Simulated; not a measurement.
# GaSn (built on the sites of a database entry of AlSn): phonons and vibrational spectra, part 2 of 2

Wanted: vibrations and spectra of GaSn (built on the sites of a database entry of AlSn); the cell is already relaxed. After the zone centre comes a 2×2×4 q mesh on a 10×10×12 k mesh.

DFT PBEsol, scalar-relativistic, plane waves, norm-conserving pseudopotentials.

So far. Step 2 (Modes at Γ): Before it was imposed, the acoustic sum rule was missed by 1.9e-4 eV/Å². Small misses are needed for a sound result but don't prove that mesh and cutoff are converged. The lowest optical mode is real, 116 cm⁻¹.

The structure was built from a prototype and need not be the compound's stable phase.

### 3. The dispersion (continued)

Tetrahedra on a 18×18×20 mesh, mean over bins of 2 cm-1. Interpolated from a 2×2×4 q mesh, rough between the solved points. Phonon density of states against wavenumber; read off at these points:

```csv
wavenumber (cm⁻¹),phonon density of states (1/cm⁻¹/cell)
1.0,3.0e-5
7.0,0.00472
11.0,0.0317
17.0,0.0454
23.0,0.0462
29.0,0.0427
33.0,0.0344
39.0,0.0462
45.0,0.0194
51.0,0.0162
55.0,0.0213
61.0,0.0394
67.0,0.0404
71.0,0.0563
75.0,0.0584
77.0,0.0518
83.0,0.0315
89.0,0.0309
93.0,0.0174
99.0,0.0166
105.0,0.0247
109.0,0.0220
115.0,0.0269
121.0,0.0352
127.0,0.0435
131.0,0.0557
137.0,0.0821
139.0,0.111
143.0,0.0991
145.0,0.128
149.0,0.0501
153.0,0.0281
159.0,0.00164
```

Phonopy on the run's constants, 17x17x17 mesh, Gaussian sigma 2.0 cm-1. Interpolated from a 2×2×4 q mesh, rough between the solved points. Table of partial phonon density of states by wavenumber; read off at these points; values in 1/cm⁻¹/cell:

```csv
wavenumber (cm⁻¹),Ga,Sn
-10.0,0,0
0.0,7.0e-5,1.1e-4
10.0,0.0105,0.0153
20.0,0.0172,0.0262
22.3,0.0175,0.0274
30.0,0.0150,0.0259
40.0,0.0103,0.0273
50.0,0.00708,0.0136
60.0,0.0165,0.0261
70.0,0.0172,0.0341
71.9,0.0187,0.0381
73.0,0.0183,0.0383
80.0,0.0103,0.0295
90.0,0.00758,0.0203
100.0,0.0172,0.00479
103.0,0.0217,0.00594
110.0,0.0174,0.00609
120.0,0.0273,0.00777
130.0,0.0371,0.0159
140.0,0.0640,0.0362
143.4,0.0671,0.0408
150.0,0.0265,0.0190
160.0,0.00172,0.00168
170.0,0,0
```

Second derivatives of the energy by pair, one row for each kind of neighbour of each atom listed. Each entry sums the pair over the periodic images of the supercell that the q mesh stands for, and in a polar crystal it holds the long-range dipole part too. Force constants by pair, by row:

```csv
atom,neighbour,distance (Å),third of the trace (eV/Å²),along the pair's line (eV/Å²)
Ga1,itself,0,3.167,–
Ga1,Sn,2.894,-0.4708,-1.716
Ga1,Ga,3.359,-0.0866,-0.3661
Ga1,Ga,4.082,-0.0838,-0.149
Ga1,Sn,5.004,0.0072,-0.0098
Ga1,Ga,5.287,0.0387,0.0257
Ga1,Sn,5.563,0.0037,-0.0172
Ga1,Ga,6.719,-0.0207,-0.0672
Ga1,Sn,6.9,-0.0803,-0.1208
Sn2,itself,0,3.578,–
Sn2,Ga,2.894,-0.4708,-1.716
Sn2,Sn,3.359,-0.3343,-1.085
Sn2,Sn,4.082,-0.157,-0.278
Sn2,Ga,5.004,0.0072,-0.0098
Sn2,Sn,5.287,0.0914,0.1119
Sn2,Ga,5.563,0.0037,-0.0172
Sn2,Sn,6.719,-0.0789,-0.2291
Sn2,Ga,6.9,-0.0803,-0.1208
```

Harmonic thermodynamic functions per atom, from the density of states. Interpolated from a 2×2×4 q mesh, rough between the solved points. Thermodynamic functions, by row:

```csv
T (K),F_vib (meV/atom),S (J/mol-atom/K),C_V (J/mol-atom/K)
0,16.81,0,0
50,13.91,12.82,14.65
100,3.81,25.46,21.17
200,-31.54,41.25,23.88
300,-79.71,51.06,24.46
400,-136.5,58.13,24.67
500,-199.7,63.65,24.77
600,-268.1,68.17,24.82
700,-340.8,72,24.85
800,-417.1,75.32,24.87
900,-496.7,78.25,24.89
1000,-579.2,80.87,24.9
```

Harmonic mean-square displacement, third of the trace. Interpolated from a 2×2×4 q mesh, rough between the solved points. Mean square displacements, by row:

```csv
T (K),Ga1 U_eq (Å²),Sn2 U_eq (Å²)
0,0.00389,0.00307
100,0.02147,0.01889
300,0.06292,0.0558
600,0.1255,0.1114
```

Symmetry leaves 6 wavevectors to solve. The lowest mode among them, the acoustic zeros apart, lies at q = (0, -0.5, 0.25) and is real, 16.3 cm⁻¹.

### 4. Another isotope, element Ga, natural mass 69.723 amu

An isotope changes the mass and not the force constants, so no new electronic calculation is needed; the shifts show which modes move this element.

The same force constants with the mass of Ga changed from 69.723 to 70.925 u (phonopy, no LO-TO term). Both lists are sorted by frequency; levels can cross, so a row need not hold one and the same mode. Modes under 3 cm⁻¹ are left out. Isotope shifts, by row:

```csv
q,rank,natural mass (cm⁻¹),changed mass (cm⁻¹)
0 0 0,4,116.1,115.5
0 0 0,5,143.7,142.9
0 0 0,6,143.7,142.9
0 0 0.25,1,41.99,41.87
0 0 0.25,2,41.99,41.87
0 0 0.25,3,79.69,79.42
0 0 0.25,4,105.9,105.3
0 0 0.25,5,132.2,131.4
0 0 0.25,6,132.2,131.4
0 0 -0.5,1,79.78,79.78
0 0 -0.5,2,79.78,79.78
0 0 -0.5,3,95.85,95.85
0 0 -0.5,4,100.4,99.54
0 0 -0.5,5,107.3,106.4
0 0 -0.5,6,107.3,106.4
0 -0.5 0,1,21.71,21.64
0 -0.5 0,2,40.59,40.58
0 -0.5 0,3,79.25,78.6
0 -0.5 0,4,84.55,84.41
0 -0.5 0,5,131.5,130.6
0 -0.5 0,6,145.7,144.9
```

A mode of this element alone would shift by -0.85 %. The highest zone-centre frequency without the field goes from 143.7 to 142.9 cm⁻¹ (-0.5 %). The product of the frequency ratios over all optical modes at Γ is 0.984; the product rule, (m/m′)^(3k/2) (M′/M)^(3/2) with k = 1 such atoms and M the mass of the cell, gives 0.984.

### 5. Another isotope, element Sn, natural mass 118.71 amu

The same for Sn, from 118.71 to 123.91 u.

A mode of this element alone would shift by -2.12 %. The highest zone-centre frequency without the field goes from 143.7 to 142.6 cm⁻¹ (-0.8 %). The product of the frequency ratios over all optical modes at Γ is 0.977; the product rule, (m/m′)^(3k/2) (M′/M)^(3/2) with k = 1 such atoms and M the mass of the cell, gives 0.977.

### 6. Outcome

```json
{
  "space group (within 0.01 Å)": "P-6m2",
  "volume per atom": "24.2 Å³",
  "electronic character": "no gap on this mesh",
  "highest optical mode at the zone centre (no LO-TO term)": "144 cm⁻¹",
  "lowest optical zone-centre mode": "116 cm⁻¹",
  "lowest mode on the q mesh (acoustic modes at Γ apart)": "16.3 cm⁻¹",
  "highest frequency on the path or at a solved wavevector": "159 cm⁻¹",
  "zero-point energy per atom": "16.8 meV",
  "heat capacity at 300 K": "24.5 J/(mol atoms K)",
  "vibrational entropy at 300 K": "51.1 J/(mol atoms K)",
  "Debye temperature (second moment)": "188 K",
  "imaginary modes on the 2×2×4 q mesh": "none"
}
```

The structure is a minimum as far as tested: no mode is imaginary at the 6 irreducible wavevectors of the 2×2×4 mesh, and the softest away from the acoustic zeros lies at 16 cm⁻¹. The optical modes at Γ span 116 to 144 cm⁻¹. The q mesh stands for a supercell only 8.2 Å across, so branches between the solved wavevectors are rough. With no gap, or one that is small against the smearing, the frequencies hang on the k mesh and the smearing, most of all near Kohn anomalies. The phonon runs are without spin polarisation, although the cell has an odd electron count. Spin-orbit coupling is left out, which can matter for the heavy elements here. The starting cell was built on a prototype and not taken from a measurement, so the phase need not exist. These are harmonic frequencies at zero temperature: anharmonic shifts, linewidths and thermal expansion are left out.

Wall times in the study that this comes from, which may hold more runs than are used here (PBEsol, GaSn, 2 atoms, cutoff 1088.5 eV), all on 8 threads of Arm Neoverse V1, shared host:

| run | k-mesh | q-mesh | wall time |
| --- | --- | --- | --- |
| SCF | 6×6×6 | – | 0.92 s |
| cell relaxation | 9×9×10 | – | 17 s |
| cell relaxation | 10×10×12 | – | 39 s |
| DFPT phonons | 10×10×12 | – | 63 s |
| DFPT phonons | 10×10×12 | 2×2×4 | 5 min |

[Logs are printed without paths, hosts, clocks, repeated set-up lines and the standing remarks that a program may print on its own settings, such as how far it seeks lower states.]

[Hosts, paths, dates, database ids (printed as entryN), source tags and the programs' standing remarks are cut or masked in the printed files.]
